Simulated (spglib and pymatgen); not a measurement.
```cif
data_Al4Ce2Pd4
_chemical_formula_sum 'Ce2 Al4 Pd4'
_space_group_name_H-M_alt 'P4/nmm :1'
_space_group_IT_number 129
_space_group_name_Hall 'P 4ab 2ab -1ab'
_cell_length_a 4.30865
_cell_length_b 4.30865
_cell_length_c 10.38339
_cell_angle_alpha 90.000
_cell_angle_beta 90.000
_cell_angle_gamma 90.000
loop_
_space_group_symop_operation_xyz
  'x, y, z'
  '-y+1/2, x+1/2, z'
  '-x, -y, z'
  'y+1/2, -x+1/2, z'
  'x+1/2, -y+1/2, -z'
  '-y, -x, -z'
  '-x+1/2, y+1/2, -z'
  'y, x, -z'
  '-x+1/2, -y+1/2, -z'
  'y, -x, -z'
  'x+1/2, y+1/2, -z'
  '-y, x, -z'
  '-x, y, z'
  'y+1/2, x+1/2, z'
  'x, -y, z'
  '-y+1/2, -x+1/2, z'
loop_
_atom_site_label
_atom_site_type_symbol
_atom_site_symmetry_multiplicity
_atom_site_Wyckoff_symbol
_atom_site_fract_x
_atom_site_fract_y
_atom_site_fract_z
_atom_site_occupancy
Ce1 Ce 2 c 0.00000 0.50000 0.24923 1
Al1 Al 2 c 0.50000 0.00000 0.37450 1
Al2 Al 2 a 0.00000 0.00000 0.00000 1
Pd1 Pd 2 c 0.50000 0.00000 0.13249 1
Pd2 Pd 2 b 0.50000 0.50000 0.50000 1
```

Problem. Do the factor-group analysis of the Γ-point phonons.

Solution. Point group 4/mmm, 10 atoms in the primitive cell, 30 modes. Γ = 3A1g + 2B1g + 5Eg + 5A2u + 5Eu. Acoustic: A2u + Eu. IR active: 4A2u + 4Eu. Raman active: 3A1g + 2B1g + 5Eg. Silent: none. (Labels as in phonopy's character tables, standard setting.)

Problem. State what symmetry allows for the dielectric, piezoelectric and elastic tensors.

Solution. 
```
Item                                                                                   Result
------------------------  -------------------------------------------------------------------
Point group                                                                             4/mmm
Centre of inversion                                                                       yes
Chiral (Sohncke) group                                                                     no
Spontaneous polarisation                                                            forbidden
Dielectric tensor                                       2 independent; non-zero ε11, ε22, ε33
Piezoelectric tensor                                                                 all zero
Elastic tensor            6 independent; non-zero C11, C12, C13, C22, C23, C33, C44, C55, C66
```

(Cartesian frame: a along x, b in the xy plane; Voigt indices.)

Coordinates from mp-1078340 of the Materials Project (computed, not measured). Worked out with spglib and pymatgen to 0.01 Å.
